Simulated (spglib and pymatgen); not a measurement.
# LiPrGe2 structure problem

Space group Pnma (No. 62); a = 7.862 Å, b = 3.967 Å, c = 10.741 Å, α = β = γ = 90.00°

| atom | site | symmetry | x | y | z |
|---|---|---|---|---|---|
| Li | 4c | .m. | 0.0083 | 0.7500 | 0.1101 |
| Pr | 4c | .m. | 0.1393 | 0.2500 | 0.3651 |
| Ge | 4c | .m. | 0.2208 | 0.2500 | 0.0690 |
| Ge | 4c | .m. | 0.1578 | 0.2500 | 0.6828 |

Problem. Which reflections appear in the electron diffraction pattern down [001]?

Solution. one of each Friedel pair, out to 0.80 1/Å (kinematic intensities, thin crystal, no double diffraction; above 0.5 % of the strongest):

| hkl | g (1/Å) | d (Å) | I (%) |
|---|---|---|---|
| 200 | 0.254 | 3.931 | 34 |
| 210 | 0.358 | 2.792 | 100 |
| 2 -1 0 | 0.358 | 2.792 | 100 |
| 020 | 0.504 | 1.984 | 95 |
| 400 | 0.509 | 1.966 | 13 |
| 220 | 0.565 | 1.771 | 11 |
| 2 -2 0 | 0.565 | 1.771 | 11 |
| 410 | 0.568 | 1.761 | 21 |
| 4 -1 0 | 0.568 | 1.761 | 21 |
| 420 | 0.716 | 1.396 | 6.5 |
| 4 -2 0 | 0.716 | 1.396 | 6.5 |
| 600 | 0.763 | 1.310 | 6.2 |
| 230 | 0.798 | 1.253 | 21 |
| 2 -3 0 | 0.798 | 1.253 | 21 |
| 610 | 0.804 | 1.244 | 2.3 |
| 6 -1 0 | 0.804 | 1.244 | 2.3 |

Structure: Materials Project mp-865658, relaxed with DFT. Worked out with spglib and pymatgen to 0.01 Å.
